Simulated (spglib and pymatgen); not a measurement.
Simulated powder pattern, Fe Kα, λ = 1.93735 Å (kinematic, ideal powder, no thermal factors, no anomalous dispersion; the 14 strongest lines at most, above 1 %, up to 2θ = 90°):

| 2θ (°) | I/Imax (%) |
|---|---|
| 17.67 | 37 |
| 30.85 | 6.8 |
| 35.79 | 17 |
| 44.20 | 16 |
| 47.94 | 26 |
| 47.96 | 100 |
| 54.86 | 21 |
| 58.11 | 77 |
| 64.27 | 36 |
| 64.28 | 8.6 |
| 64.31 | 25 |
| 84.03 | 10.0 |
| 84.07 | 11 |
| 89.49 | 11 |

### Question
Which structure gives this pattern?
A) NdMgRh, Pnma (No. 62), a = 7.2333 Å, b = 4.1449 Å, c = 8.7005 Å, α = β = γ = 90.00°
B) Rb(AsRh)2, I4/mmm (No. 139), a = b = 4.0145 Å, c = 14.0395 Å, α = β = γ = 90.00°
C) Mg(As2Rh3)2, P-6m2 (No. 187), a = b = 7.2840 Å, c = 3.6400 Å, α = β = 90.00°, γ = 120.00°
D) MgRhF6, R-3, hexagonal axes (No. 148), a = b = 4.9788 Å, c = 13.5613 Å, α = β = 90.00°, γ = 120.00°

### Answer
C, Mg(As2Rh3)2, P-6m2 (No. 187), a = b = 7.2840 Å, c = 3.6400 Å, α = β = 90.00°, γ = 120.00°

Other candidates: Rb(AsRh)2, DFT-relaxed, Materials Project mp-1206926; MgRhF6, DFT-relaxed, Materials Project mp-9927; NdMgRh, DFT-relaxed, Materials Project mp-1209841.

The structure is the DFT-relaxed one (GGA, GGA+U or r2SCAN) of Materials Project entry mp-16043. Analysis: spglib and pymatgen, 0.01 Å.
